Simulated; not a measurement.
# How many bands does the GW gap of GeH (chair-type functionalised monolayer) need?

Wanted: a G0W0 gap for GeH (chair-type functionalised monolayer) that is converged in bands and cutoff, or an estimate of the limit.

Program: an electronic-structure code. Level of theory: G0W0 on LDA, plane waves, PAW; PAW set soft_1. Results are calculated unless marked as measured.

Report form: the programs' logs are mostly left out.

## (1) Set-up

The cell holds 4 atoms: 2 Ge and 2 H. Cell: a = 3.966 Å, b = 3.966 Å, c = 30.800 Å, α = 90.0°, β = 90.0°, γ = 120.0°. It derives from Ge1H1. Vacuum lies along c.

The structure was relaxed with LDA. The runs that relaxed it are not among those shown. The Coulomb interaction is cut off across the vacuum.

## (2) 180 empty bands, screening to 33 eV

G0W0 replaces the xc potential by the self-energy, built once from these orbitals. Only a window of levels is corrected, while the sums run over the empty bands that the input names. This step takes PAW set soft_1 files.

input.yaml reads:

```yaml
crystal:
  lattice:
    - [3.9656224036, 0.0, 0.0]
    - [-1.9828112018, 3.4343297434, 0.0]
    - [0.0, 0.0, 30.8]
  atoms:
    - { symbol: Ge, position: [0.3333333333, 0.6666666667, 0.5118603261] }
    - { symbol: Ge, position: [0.6666666667, 0.3333333333, 0.4881396739] }
    - { symbol: H, position: [0.3333333333, 0.6666666667, 0.5618823602] }
    - { symbol: H, position: [0.6666666667, 0.3333333333, 0.4381176398] }
  periodic: [true, true, false]
kpoints:
  mp_grid: { grid: [6, 6, 1] }
hamiltonian:
  xc: lda
  pseudopotentials: { kind: paw, paw: { folder: soft_1 }, xc_functional: pbe }
scf:
  occupations: { method: fixed }
gw:
  n_empty_bands: 180
  ecut_chi: 33.0
  qp_bands: [v2, c2]
  qp_kpoints: band_edges
  screening: { model: contour_deformation }
```

On the command line:

```sh
dft run input.yaml --threads 2 --pin off --max-ram 73728MiB --backend cuda --events-out ev --progress --plain --runs-dir out --devices 1 --max-vram 13GiB
```

Elapsed: 9 s, on 1 × NVIDIA H100 80GB HBM3 (shared by 6 runs) with 2 threads of AMD EPYC 7R13 (Zen 3), shared host; peak memory 1.4 GiB; 8.9 s of CPU time.

Numbers from this step:

* bands summed: 195
* plane waves in the screening matrix: 167
* q-points in the mesh: 36
* G0W0 gap on the mesh: 2.161 eV
* k of the valence top: 0, 0, 0
* k of the conduction bottom: 0, 0, 0
* starting gap on the mesh: 1.245 eV
* Z at the valence top: 0.7086
* Z at the conduction bottom: 0.7171
* least direct G0W0 gap on the computed points: 2.161 eV

The gap on the mesh goes from 1.25 eV to 2.16 eV, a correction of +0.92 eV. The program marks an edge row as in doubt. Between the two edge states, bare exchange in place of the xc potential would open the gap by 5.26 eV, and correlation takes back 4.35 eV.

## (3) 510 empty bands, screening to 66 eV

Another rung: the empty bands reach about as high as the screening cutoff, so the two stay in balance.

Edit input.yaml of step 2 so:

```diff
@@ -19,4 +19,4 @@
 gw:
-  n_empty_bands: 180
-  ecut_chi: 33.0
+  n_empty_bands: 510
+  ecut_chi: 66.0
   qp_bands: [v2, c2]
```

Run time: 21 s. Hardware: 1 × NVIDIA H100 80GB HBM3 (shared by 6 runs) with 2 threads; peak memory 2.1 GiB; 28 s of CPU time.

Numbers from this step:

```yaml
bands_summed: 525
plane_waves_in_the_screening_matrix: 539
q_points_in_the_mesh: 36
g0w0_gap_on_the_mesh: 2.370 eV
k_of_the_valence_top: 0, 0, 0
k_of_the_conduction_bottom: 0, 0, 0
starting_gap_on_the_mesh: 1.245 eV
z_at_the_valence_top: 0.7046
z_at_the_conduction_bottom: 0.7142
least_direct_g0w0_gap_on_the_computed_points: 2.370 eV
```

Against the run with 6×6×1 mesh, 180 empty bands, screening to 33 eV, PAW set soft_1 files, the gap moves by +0.21 eV.

## (4) 1098 empty bands, screening to 110 eV

Edit input.yaml of step 3 so:

```diff
@@ -18,5 +18,6 @@
   occupations: { method: fixed }
+  convergence: { dr2_threshold: 1.0e-10 }
 gw:
-  n_empty_bands: 510
-  ecut_chi: 66.0
+  n_empty_bands: 1098
+  ecut_chi: 110.0
   qp_bands: [v2, c2]
```

It took 38 s on 1 × NVIDIA H100 80GB HBM3 (shared by 6 runs) with 2 threads; peak memory 3.7 GiB; 54 s of CPU time.

Numbers from this step:

```yaml
bands_summed: 1113
plane_waves_in_the_screening_matrix: 1115
g0w0_gap_on_the_mesh: 2.391 eV
k_of_the_valence_top: 0, 0, 0
k_of_the_conduction_bottom: 0, 0, 0
starting_gap_on_the_mesh: 1.245 eV
least_direct_g0w0_gap_on_the_computed_points: 2.391 eV
```

Against the run with 6×6×1 mesh, 510 empty bands, screening to 66 eV, PAW set soft_1 files, the gap moves by +0.02 eV.

## (5) 2018 empty bands, screening to 165 eV

Edit input.yaml of step 4 so:

```diff
@@ -18,6 +18,5 @@
   occupations: { method: fixed }
-  convergence: { dr2_threshold: 1.0e-10 }
 gw:
-  n_empty_bands: 1098
-  ecut_chi: 110.0
+  n_empty_bands: 2018
+  ecut_chi: 165.0
   qp_bands: [v2, c2]
```

It took 2.1 min on 1 × NVIDIA H100 80GB HBM3 (shared by 6 runs) with 2 threads; peak memory 8 GiB.

Numbers from this step:

- bands summed: 2033
- plane waves in the screening matrix: 1919
- G0W0 gap on the mesh: 2.341 eV
- k of the valence top: 0, 0, 0
- k of the conduction bottom: 0, 0, 0
- starting gap on the mesh: 1.245 eV
- least direct G0W0 gap on the computed points: 2.341 eV

Against the run with 6×6×1 mesh, 1098 empty bands, screening to 110 eV, PAW set soft_1 files, the gap moves by −0.05 eV.

## (6) Changing the k mesh: 3×3×1 mesh, 510 empty bands, screening to 66 eV, PAW set soft_1 files

A second mesh at equal bands and cutoff isolates the sampling error. Bands and cutoff differ from the step before, so it is read against an earlier run that matches them.

Edit input.yaml of step 5 so:

```diff
@@ -12,3 +12,3 @@
 kpoints:
-  mp_grid: { grid: [6, 6, 1] }
+  mp_grid: { grid: [3, 3, 1] }
 hamiltonian:
@@ -19,4 +19,4 @@
 gw:
-  n_empty_bands: 2018
-  ecut_chi: 165.0
+  n_empty_bands: 510
+  ecut_chi: 66.0
   qp_bands: [v2, c2]
```

It took 9.6 s on 1 × NVIDIA H100 80GB HBM3 (shared by 6 runs) with 2 threads; peak memory 1.6 GiB; 8 s of CPU time.

Numbers from this step:

```yaml
bands_summed: 525
plane_waves_in_the_screening_matrix: 539
g0w0_gap_on_the_mesh: 2.032 eV
k_of_the_valence_top: 0, 0, 0
k_of_the_conduction_bottom: 0, 0, 0
starting_gap_on_the_mesh: 1.206 eV
least_direct_g0w0_gap_on_the_computed_points: 2.032 eV
```

Against the run with 6×6×1 mesh, 510 empty bands, screening to 66 eV, PAW set soft_1 files, the gap moves by −0.34 eV, while the start moved by −0.04 eV.

## (7) Changing the k mesh: 9×9×1 mesh, 510 empty bands, screening to 66 eV, PAW set soft_1 files

Edit input.yaml of step 6 so:

```diff
@@ -12,3 +12,3 @@
 kpoints:
-  mp_grid: { grid: [3, 3, 1] }
+  mp_grid: { grid: [9, 9, 1] }
 hamiltonian:
```

Wall time 39 s (1 × NVIDIA H100 80GB HBM3 (shared by 6 runs) with 2 threads); peak memory 2.6 GiB.

Numbers from this step:

```
bands summed                                 : 525
plane waves in the screening matrix          : 539
G0W0 gap on the mesh                         : 2.534 eV
k of the valence top                         : 0, 0, 0
k of the conduction bottom                   : 0, 0, 0
starting gap on the mesh                     : 1.250 eV
least direct G0W0 gap on the computed points : 2.534 eV
```

Against the run with 3×3×1 mesh, 510 empty bands, screening to 66 eV, PAW set soft_1 files, the gap moves by +0.50 eV, while the start moved by +0.04 eV.

## (8) The runs together

Times are wall times on 1 × NVIDIA H100 80GB HBM3 (shared by 6 runs) with 2 threads of AMD EPYC 7R13 (Zen 3), shared host, good to a factor of about two.

```csv
mesh,files,frequency,bands summed,cutoff (eV),start (eV),G0W0 (eV),time,host memory (GiB)
6×6×1,PAW set soft_1,contour deformation,195,33,1.245,2.161,9 s,1.4
6×6×1,PAW set soft_1,contour deformation,525,66,1.245,2.370,21 s,2.1
6×6×1,PAW set soft_1,contour deformation,1113,110,1.245,2.391,38 s,3.7
6×6×1,PAW set soft_1,contour deformation,2033,165,1.245,2.341,2.1 min,8.0
3×3×1,PAW set soft_1,contour deformation,525,66,1.206,2.032,9.6 s,1.6
9×9×1,PAW set soft_1,contour deformation,525,66,1.250,2.534,39 s,2.6
```

How the two edges are built up, in eV (the quasiparticle level is the starting level plus Σx plus Σc less Vxc):

```csv
run,edge,start,Σx,Σc,Vxc,Z,QP
195 bands,valence top,-4.97,-15.65,1.23,-14.54,0.71,-4.85
195 bands,conduction bottom,-3.72,-10.47,-3.11,-14.62,0.72,-2.69
525 bands,valence top,-4.97,-15.65,0.85,-14.54,0.70,-5.23
525 bands,conduction bottom,-3.72,-10.47,-3.29,-14.62,0.71,-2.86
1113 bands,valence top,-4.97,-15.65,0.65,-14.54,0.70,-5.43
1113 bands,conduction bottom,-3.72,-10.47,-3.47,-14.62,0.71,-3.04
2033 bands,valence top,-4.97,-15.65,0.55,-14.54,0.70,-5.53
2033 bands,conduction bottom,-3.72,-10.47,-3.61,-14.62,0.71,-3.18
```

## (9) Results

| Property | Result |
| --- | --- |
| 195 bands, 33 eV | 2.161 eV |
| 525 bands, 66 eV | 2.370 eV |
| 1113 bands, 110 eV | 2.391 eV |
| 2033 bands, 165 eV | 2.341 eV |
| mesh and start | 6×6×1, LDA |

From 195 to 2033 bands the gap moves by +0.18 eV while the time grows 14-fold. Σc changes by −0.68 eV at the valence top and −0.50 eV at the conduction bottom, so the levels themselves move more than the gap between them. The gap turns back along the series, so no limit is drawn from it. On the 3×3×1 mesh in place of 6×6×1 the gap differs by −0.34 eV, of which −0.04 eV is already in the start. On the 9×9×1 mesh in place of 6×6×1 the gap differs by +0.16 eV, of which +0.005 eV is already in the start. The mesh in the plane is coarse for a sheet; gap and any exciton binding can still move on denser ones. The many-body steps are scalar-relativistic: spin-orbit coupling is not in them.

[Paths, hosts, dates, memory and timing lines, banners, echoed tables and standing remarks are left out of the program output.]

[Logs are printed without paths, hosts, clocks, repeated set-up lines and the standing remarks that a program may print on its own settings, such as how far it seeks lower states.]

[Runs of the session that timed out or met a known fault of the program may be left out.]

[Cells called generated may have been cut or substituted from an entry of the Crystallography Open Database or the Materials Project.]

[Hosts, paths, dates, database ids (printed as entryN), source tags and the programs' standing remarks are cut or masked in the printed files.]
